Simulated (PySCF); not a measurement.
Gas-phase reaction: CsOH + H = Cs + H₂O

Method: PySCF energies plus ideal-gas RRHO corrections (1 bar). The comparison is the NASA 1993 polynomial table, which mixes measured and estimated data. † marks an energy on the PBE0/def2-TZVP geometry and frequencies; other levels use their own. Open shells (unrestricted): H (multiplicity 2), Cs (multiplicity 2); the rest are closed-shell singlets. Cs: scalar-relativistic def2 core potential, no spin-orbit coupling. For this reaction the table lies outside the span of B3LYP, CCSD(T), M06-2X, MP2, PBE0, r2SCAN, ωB97M-V, ωB97X-V in their largest bases here; which side is off was not settled. The harmonic model lacks anharmonicity and excited electronic states, which grow with temperature; levels with a mode under 35 cm⁻¹ are left out. The table's entry may be an old estimate for CsOH (not checked at source).

ΔH° and ΔS° at 298 K: table -124 kJ, -5 J/K; M06-2X/def2-TZVP† -136 kJ, -3 J/K; PBE/def2-TZVP† -132 kJ, -3 J/K; PBE0/def2-QZVP† -140 kJ, -3 J/K; PBE0/def2-TZVP -143 kJ, -3 J/K; r2SCAN/def2-TZVP† -131 kJ, -3 J/K.

Task: With the heat capacities included, give log10 K at 500, 1400, 1600, 1800, 2000 K for each.

Result: 
| T (K) | table | M06-2X/def2-TZVP† | PBE/def2-TZVP† | PBE0/def2-QZVP† | PBE0/def2-TZVP | r2SCAN/def2-TZVP† |
|---|---|---|---|---|---|---|
| 500 | 12.6 | 14.0 | 13.5 | 14.3 | 14.7 | 13.4 |
| 1400 | 3.7 | 4.3 | 4.1 | 4.4 | 4.5 | 4.1 |
| 1600 | 3.1 | 3.6 | 3.4 | 3.7 | 3.8 | 3.4 |
| 1800 | 2.5 | 3.0 | 2.9 | 3.1 | 3.2 | 2.8 |
| 2000 | 2.1 | 2.5 | 2.4 | 2.6 | 2.7 | 2.4 |
Ten kJ in ΔG° is worth 1.04 decades in K at 500 K and 0.26 at 2000 K. Holding ΔH° and ΔS° at their 298 K values would give 3.0 (table), 3.4 (M06-2X/def2-TZVP†), 3.3 (PBE/def2-TZVP†) at 2000 K.
